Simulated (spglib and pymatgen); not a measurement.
# Dy3Zn11: a form to analyse

An unreduced description of a crystal follows.

```
CELL_PARAMETERS angstrom
     -0.05189    -8.62359     5.29438
     -9.26316    -8.78169     1.10785
     -1.26737    -7.85759     1.20320
ATOMIC_POSITIONS crystal
  Dy 0.41531 0.61617 0.86131
  Dy 0.41531 0.90941 0.86131
  Dy 0.41531 0.20265 0.86131
  Zn 0.59819 0.59229 0.31267
  Zn 0.05548 0.20703 0.94080
  Zn 0.13269 0.48756 0.70917
  Zn 0.77514 0.61179 0.78182
  Zn 0.69793 0.05280 0.01345
  Zn 0.05548 0.89213 0.94080
  Zn 0.91531 0.40941 0.36131
  Zn 0.77514 0.92669 0.78182
  Zn 0.13269 0.76602 0.70917
  Zn 0.23243 0.22653 0.40995
  Zn 0.69793 0.33126 0.01345
```

Task: What is the symmetry of this crystal? Give space group, standard cell and sites.

Result: Orthorhombic, point group mmm, Pearson symbol oI28; the primitive cell holds 14 atoms. Sites, in one of the equivalent choices of origin:

Space group Immm (No. 71); a = 4.336 Å, b = 8.731 Å, c = 12.812 Å, α = β = γ = 90.00°

```csv
atom,site,symmetry,x,y,z
Dy,2a,mmm,0.0000,0.0000,0.0000
Dy,4i,mm2,0.0000,0.0000,0.2932
Zn,2d,mmm,0.0000,0.5000,0.0000
Zn,4h,m2m,0.0000,0.1829,0.5000
Zn,8l,m..,0.0000,0.3598,0.3426
Zn,8l,m..,0.0000,0.2826,0.1392
```

The structure is the DFT-relaxed one (GGA, GGA+U or r2SCAN) of Materials Project entry mp-1104161. (spglib and pymatgen; tolerance 0.01 Å.)
